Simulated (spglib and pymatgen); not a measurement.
This cell was written in a non-standard basis with a shifted origin.

```yaml
crystal:
  lattice:
    - [-1.83073, 1.01508, 6.82269]
    - [-3.86442, 3.20243, 3.15094]
    - [-3.58430, -3.42709, -0.43468]
  atoms:
    - { symbol: Cu, position: [0.75841, 0.02887, 0.92130] }
    - { symbol: Cu, position: [0.75555, 0.71025, 0.42738] }
    - { symbol: O, position: [0.52713, 0.98311, 0.08211] }
    - { symbol: O, position: [0.50780, 0.26537, 0.60163] }
    - { symbol: O, position: [0.98683, 0.75601, 0.26657] }
    - { symbol: O, position: [0.47254, 0.56394, 0.11792] }
    - { symbol: O, position: [0.47326, 0.77278, 0.60483] }
    - { symbol: O, position: [0.04142, 0.17518, 0.23076] }
    - { symbol: O, position: [0.04070, 0.96634, 0.74385] }
    - { symbol: O, position: [0.00616, 0.47375, 0.74705] }
    - { symbol: W, position: [0.26511, 0.69107, 0.42748] }
    - { symbol: W, position: [0.24885, 0.04805, 0.92120] }
```

Q: Find the space group, the conventional cell and the occupied Wyckoff positions.

A: Triclinic, point group -1, Pearson symbol aP12; the primitive cell holds 12 atoms. Sites, in one of the equivalent choices of origin:

Space group P-1 (No. 2); a = 4.7331 Å, b = 4.9781 Å, c = 5.9260 Å, α = 87.07°, β = 83.25°, γ = 86.62°

```tsv
atom	site	symmetry	x	y	z
Cu	2i	1	0.5014	0.2530	0.3393
W	2i	1	0.0081	0.7469	0.1704
O	2i	1	0.2508	0.5727	0.3534
O	2i	1	0.7837	0.4305	0.1195
O	2i	1	0.2702	0.0922	0.6163
O	2i	1	0.2156	0.0564	0.0901
```

Structure: Materials Project mp-22773, relaxed with DFT. (spglib and pymatgen; tolerance 0.01 Å.)
